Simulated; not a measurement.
The gradient vanishes at this geometry of [GeH3(tBu)]+.

```xyz
17

Ge     0.7791     1.7833     0.2049
C     -0.1370    -0.3135    -0.0360
C     -0.2417    -0.7137     1.3985
C      0.9310    -0.9675    -0.8489
C     -1.4061     0.0406    -0.7382
H      2.0769     1.4281     0.9216
H      0.8881     2.1979    -1.2580
H     -0.3076     2.4567     1.0354
H     -0.6792    -1.7260     1.4121
H      0.7256    -0.7923     1.8972
H     -0.9179    -0.0812     1.9757
H      1.8866    -1.0421    -0.3277
H      1.0669    -0.5122    -1.8310
H      0.5979    -2.0028    -1.0321
H     -1.2466     0.4876    -1.7206
H     -2.0722     0.6636    -0.1395
H     -1.9437    -0.9063    -0.9137
```
Charge +1, spin multiplicity 2.

Is this stationary point a minimum or a saddle point for PBE0/def2-TZVP, unrestricted? Give the evidence from the Hessian.

Minimum. Harmonic wavenumbers (cm⁻¹): 111, 159, 159, 184, 195, 230 (the lowest ones). No other multiplicity that converged ends lower. At this point <S²> = 0.75.
